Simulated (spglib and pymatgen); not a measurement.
## YAlAu in Pnma

Space group Pnma (No. 62); a = 7.1806 Å, b = 4.4594 Å, c = 7.7599 Å, α = β = γ = 90.00°

```
atom  site  symmetry       x       y       z
----  ----  --------  ------  ------  ------
Y       4c       .m.  0.0068  0.2500  0.7992
Al      4c       .m.  0.1772  0.2500  0.4214
Au      4c       .m.  0.2877  0.2500  0.0926
```

In the conventional cell, repeated periodically, the Y atom at (0.0068, 0.2500, 0.7992) of the first cell is replaced by Sc; no atom relaxes.

Problem. Which space group has the crystal after this change?

Solution. Monoclinic, point group m (order 2, from 8), Pearson symbol mP12. (No energy is implied.) Sites in one of the equivalent settings:

Space group Pm (No. 6); a = 7.181 Å, b = 4.459 Å, c = 7.760 Å, α = β = γ = 90.00°

```csv
atom,site,symmetry,x,y,z
Y,1a,m,0.5068,0.0000,0.7008
Y,1b,m,0.4932,0.5000,0.2992
Y,1b,m,0.9932,0.5000,0.2008
Sc,1a,m,0.0068,0.0000,0.7992
Al,1a,m,0.6772,0.0000,0.0786
Al,1b,m,0.3228,0.5000,0.9214
Al,1b,m,0.8228,0.5000,0.5786
Al,1a,m,0.1772,0.0000,0.4214
Au,1a,m,0.7878,0.0000,0.4074
Au,1b,m,0.2123,0.5000,0.5926
Au,1b,m,0.7123,0.5000,0.9074
Au,1a,m,0.2877,0.0000,0.0926
```

Structure: Materials Project mp-1102840, relaxed with DFT. By spglib and pymatgen, symprec 0.01 Å.
